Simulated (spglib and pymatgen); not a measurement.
Space group P-1 (No. 2); a = 4.638 Å, b = 4.707 Å, c = 6.007 Å, α = 68.03°, β = 72.60°, γ = 61.15°

| atom | site | symmetry | x | y | z |
|---|---|---|---|---|---|
| Li | 2i | 1 | 0.2564 | 0.8672 | 0.3380 |
| Be | 2i | 1 | 0.6441 | 0.2740 | 0.1541 |
| B | 2i | 1 | 0.0705 | 0.4006 | 0.7722 |
| O | 2i | 1 | 0.3278 | 0.0977 | 0.7613 |
| O | 2i | 1 | 0.8734 | 0.3128 | 0.2912 |
| O | 2i | 1 | 0.2569 | 0.5781 | 0.1545 |

List the spots of the zero-order Laue zone for the beam along [1 -1 0].

one of each Friedel pair, out to 0.73 1/Å (kinematic intensities, thin crystal, no double diffraction; above 0.5 % of the strongest):

```
hkl     g (1/Å)  d (Å)  I (%)
------  -------  -----  -----
001       0.181  5.511    5.1
111       0.260  3.847    3.5
110       0.270  3.701    1.3
112       0.358  2.795     65
002       0.363  2.755    100
221       0.498  2.007    2.3
113       0.504  1.983    0.6
222       0.520  1.924    6.2
1 1 -2    0.530  1.885    5.2
220       0.540  1.851    1.1
003       0.544  1.837    4.3
223       0.598  1.671    4.2
2 2 -1    0.634  1.578    4.1
114       0.668  1.497     45
224       0.715  1.398    0.6
004       0.726  1.378    1.2
```

The structure is the DFT-relaxed one (GGA, GGA+U or r2SCAN) of Materials Project entry mp-1020026. Analysis: spglib and pymatgen, 0.01 Å.
